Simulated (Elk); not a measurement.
# NiAgS2: spin-spiral energies

Aim: the energy of spin spirals in NiAgS2 along a path of wavevectors.

Main program and level: Elk 11.2.3 (patched build); LDA (Perdew-Wang) with U = 6.90 eV, J = 0.90 eV on Ni d; all-electron APW+lo, Dirac cores, scalar-relativistic bands.

This is a report of a sequence of runs, with most program output left out.

**1. Set-up**

It takes space group C2/m (No. 12, monoclinic). The conventional cell has a = 5.887 Å, b = 3.070 Å, c = 6.279 Å, α = 90.00°, β = 104.60°, γ = 90.00°. Nearest to Ni lie 6 S at 1.91 to 2.39 Å. Ag has 2 S at 2.17 Å nearest. Nearest to S lie 3 Ni at 1.91 to 2.39 Å and 1 Ag at 2.17 Å and 1 S at 2.26 Å. invented: MnCuO2 (C2/m) with S for O, Ni for Mn, Ag for Cu. Farther neighbours and most contacts between anions are not listed.

As a file:

```cif
data_structure
_symmetry_space_group_name_H-M 'P 1'
_symmetry_Int_Tables_number 1
_cell_length_a 3.3198
_cell_length_b 3.3198
_cell_length_c 6.2788
_cell_angle_alpha 102.915
_cell_angle_beta 102.915
_cell_angle_gamma 55.086
_cell_volume 54.91
loop_
_atom_site_label
_atom_site_type_symbol
_atom_site_fract_x
_atom_site_fract_y
_atom_site_fract_z
_atom_site_occupancy
Ni1 Ni 0.00000 0.00000 0.00000 1
Ag2 Ag 0.50000 0.50000 0.50000 1
S3 S 0.41600 0.41600 0.14300 1
S4 S 0.58400 0.58400 0.85700 1
```

The cell is a made-up one and need not be a known phase.

**2. Run at q = 0**

The energies of all spirals count from this run, made with the same spinor basis and mesh so that errors cancel. A Hubbard term is added for the open shell, at a value in common use.

The moments start as ferro +, in the xy plane (a flat spiral, cone angle 90°).

The last three numbers of an atom's line are a seed field in its sphere. It points against the wanted moment and shrinks by the factor reducebf each loop.

Contents of elk.in:

```
tasks
  0
  33
  73

xctype
  3

rgkmax
  7.0

nempty
  14

swidth
  0.003

reducebf
  0.6

epsengy
  1e-06

maxscl
  100

lmaxi
  3

spinsprl
  .true.

spinpol
  .true.

vqlss
  0.000000 0.000000 0.000000

sppath
  './'

avec
  5.56242774510 -2.90091101501 0.00000000000
  5.56242774510 2.90091101501 0.00000000000
  -2.99084497101 0.00000000000 11.48203262501

atoms
  3
  'Ni.in'
  1
  0.0000000000 0.0000000000 0.0000000000   -0.150000 0.000000 0.000000
  'Ag.in'
  1
  0.5000000000 0.5000000000 0.5000000000   0.000000 0.000000 0.000000
  'S.in'
  2
  0.4160000000 0.4160000000 0.1430000000   0.000000 0.000000 0.000000
  0.5840000000 0.5840000000 0.8570000000   0.000000 0.000000 0.000000

ngridk
  8 8 4

dft+u
  1 1
  1 2 0.253570 0.033074

plot3d
  0 0 0
  1 0 0
  0 1 0
  0 0 1
  17 17 32
```

The run is started by

```bash
$ OMP_NUM_THREADS=8 elk
```

It took 7.4 min on 8 threads of AMD EPYC 7R32 (Zen 2), shared host; peak memory 0.85 GiB.

Spin moment in the muffin-tin sphere by atom:

```tsv
atom	x (μB)	y (μB)	z (μB)	size
Ni1	0.398	0.000	0.000	0.398
Ag2	0.037	0.000	0.000	0.037
S3	0.073	0.000	0.000	0.073
S4	0.073	0.000	0.000	0.073
```

This step gave:

```
density of states at the Fermi level : 1.183 states/eV/cell
moment between the spheres           : 0.1693, 0, 0 μB
magnetization                        : 0.7486, 0, 0 μB
final state                          : ferromagnetic
```

After 46 cycles the largest moment stands at 0.398 μB.

**3. One pass at q = (-0.25, 0.25, 0)**

One diagonalisation in the potential of q = 0; by the force theorem the spiral's energy is the band energy with the smearing's entropy term, less that of a like pass at q = 0. The total energy that such a pass prints is not self-consistent and is not used.

Changes to elk.in since step 2:

```diff
@@ -1,5 +1,3 @@
 tasks
-  0
-  33
-  73
+  1
 
@@ -24,3 +22,3 @@
 maxscl
-  100
+  1
 
@@ -36,3 +34,3 @@
 vqlss
-  0.000000 0.000000 0.000000
+  -0.250000 0.250000 0.000000
 
@@ -50,3 +48,3 @@
   1
-  0.0000000000 0.0000000000 0.0000000000   -0.150000 0.000000 0.000000
+  0.0000000000 0.0000000000 0.0000000000   -0.000150 0.000000 0.000000
   'Ag.in'
@@ -65,8 +63 @@
   1 2 0.253570 0.033074
-
-plot3d
-  0 0 0
-  1 0 0
-  0 1 0
-  0 0 1
-  17 17 32
```

The run is started by

```bash
$ OMP_NUM_THREADS=8 elk
```

Elapsed: 17 s, on 8 threads; peak memory 0.7 GiB; 2.1 min of CPU time.

This step gave:

```
magnetization  : 0.5931, 0, 0 μB
final state    : spiral
largest moment : 0.3575 μB
```

Moments of a spiral are printed for the first cell, in the frame that turns with it; over the crystal the turning parts cancel.

By that sum this spiral lies +3.0 meV a seeded atom from q = 0.

**4. One pass at q = (-0.5, 0, 0)**

Changes to elk.in since step 3:

```diff
@@ -34,3 +34,3 @@
 vqlss
-  -0.250000 0.250000 0.000000
+  -0.500000 0.000000 0.000000
```

The run is started by

```bash
$ OMP_NUM_THREADS=8 elk
```

It took 32 s on 8 threads; peak memory 0.95 GiB; 4.1 min of CPU time.

Read from the output:

```yaml
magnetization: 0.4359, 0, 0 μB
final_state: spiral
largest_moment: 0.3546 μB
```

By that sum this spiral lies +27.6 meV a seeded atom from q = 0.

**5. A faulty input**

An input with a fault is tried, to see how the program answers.

Changes to elk.in since step 2:

```diff
@@ -2,4 +2,2 @@
   0
-  33
-  73
 
@@ -36,3 +34,6 @@
 vqlss
-  0.000000 0.000000 0.000000
+  -0.750000 -0.250000 0.000000
+
+ecutwfc
+  40.0
 
@@ -65,8 +66 @@
   1 2 0.253570 0.033074
-
-plot3d
-  0 0 0
-  1 0 0
-  0 1 0
-  0 0 1
-  17 17 32
```

The run is started by

```bash
$ OMP_NUM_THREADS=8 elk
```

Elapsed: 0.01 s, on 8 threads; peak memory 0.05 GiB.

The run ended with an error.

The program's message: “Error(readinput): invalid block name : ecutwfc”

The fault put into the input: a block that Elk doesn't know.

The block belongs to another program's input and has no meaning here.

**6. E(q)**

Wavevectors, in fractions of the reciprocal vectors: (0, 0, 0); (-0.25, 0.25, 0); (-0.5, 0, 0); (-0.75, -0.25, 0); (-0.5, -0.5, 0); (-0.25, -0.25, 0); (0, 0, 0). The path runs through Γ, near C, near C2, Y2, Γ.

The energy less that at q = 0, frozen potential by path:

```tsv
path (Å⁻¹)	energy less that at q = 0, frozen potential (meV a seeded atom)
0.00	0
1.02	2.99
1.57	27.6
2.13	38.8
3.15	47.9
3.70	13.0
4.25	0
```

Table of magnon energy 4 dE/(M sin²θ), frozen potential by path:

```tsv
path (Å⁻¹)	magnon energy 4 dE/(M sin²θ), frozen potential (meV)
0.00	0
1.02	16.0
1.57	147
2.13	207
3.15	256
3.70	69.6
4.25	0
```

**7. What came out**

```json
{"lowest point": "(0, 0, 0), 0 meV a seeded atom (frozen potential)", "highest point": "(-0.5, -0.5, 0), 47.9 meV a seeded atom"}
```

No spiral on the path lies under the state at q = 0; the dearest costs 47.9 meV a seeded atom. The force theorem is exact for small turns only; a flat spiral at large q turns neighbours far. The magnon energies are adiabatic and undamped; from flat spirals they are a Heisenberg estimate. The mesh is the same for all points and was not tested: differences of a few meV, and of some ten in a metal, can be noise. A linearisation energy was not found in some loops, which can move the energies.

[Logs and program files are shortened in this print: banners, set-up blocks, solver, clock and traceback lines can be left out without a mark of their own.]

[Logs are printed without paths, hosts, clocks, repeated set-up lines and the standing remarks that a program may print on its own settings, such as how far it seeks lower states.]

[Hosts, paths, dates, database ids (printed as entryN), source tags and the programs' standing remarks are cut or masked in the printed files.]

[Where a cell is said to come from a database of computed structures, the database is the Materials Project.]
